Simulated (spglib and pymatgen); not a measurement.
Total pair distribution g(r) of the ideal crystal, all pairs weighted alike, broadened by a Gaussian of σ = 0.08 Å:

```
r (Å)  g(r)
-----  ----
1.4    0.00
1.5    0.08
1.6    1.03
1.7    2.66
1.8    1.46
1.9    0.17
2.0    0.00
2.1    0.00
2.2    0.00
2.3    0.00
2.4    0.00
2.5    0.01
2.6    0.29
2.7    1.82
2.8    3.36
2.9    2.28
3.0    1.16
3.1    0.78
3.2    1.35
3.3    1.57
3.4    1.13
3.5    1.26
3.6    1.17
3.7    0.63
3.8    0.69
3.9    1.02
4.0    0.63
4.1    0.44
4.2    0.79
4.3    0.79
4.4    0.59
4.5    0.77
4.6    1.34
4.7    1.22
4.8    0.68
4.9    0.76
5.0    0.94
5.1    1.17
5.2    1.34
5.3    1.63
5.4    1.64
5.5    1.17
5.6    0.56
5.7    0.29
5.8    0.65
5.9    1.20
6.0    1.35
```

**Question.** Pick the candidate that matches the pair distribution.
(A) Ba4PrMn3O12, R-3m, hexagonal axes (No. 166), a = b = 5.9156 Å, c = 29.9533 Å, α = β = 90.00°, γ = 120.00°
(B) KBaMnO4, Pnma (No. 62), a = 7.9117 Å, b = 5.9141 Å, c = 10.4442 Å, α = β = γ = 90.00°
(C) KNaMnO2, Cccm (No. 66), a = 9.4520 Å, b = 9.8123 Å, c = 7.0559 Å, α = β = γ = 90.00°
(D) BaTbMn2O5, P4/nmm, origin choice 1 (No. 129), a = b = 5.6307 Å, c = 7.8497 Å, α = β = γ = 90.00°

**Answer.** B, KBaMnO4, Pnma (No. 62), a = 7.9117 Å, b = 5.9141 Å, c = 10.4442 Å, α = β = γ = 90.00°

Other candidates: Ba4PrMn3O12, DFT-relaxed, Materials Project mp-556632; BaTbMn2O5, DFT-relaxed, Materials Project mp-1106241; KNaMnO2, DFT-relaxed, Materials Project mp-559242.

Coordinates from mp-1192441 of the Materials Project (computed, not measured). Analysis: spglib and pymatgen, 0.01 Å.
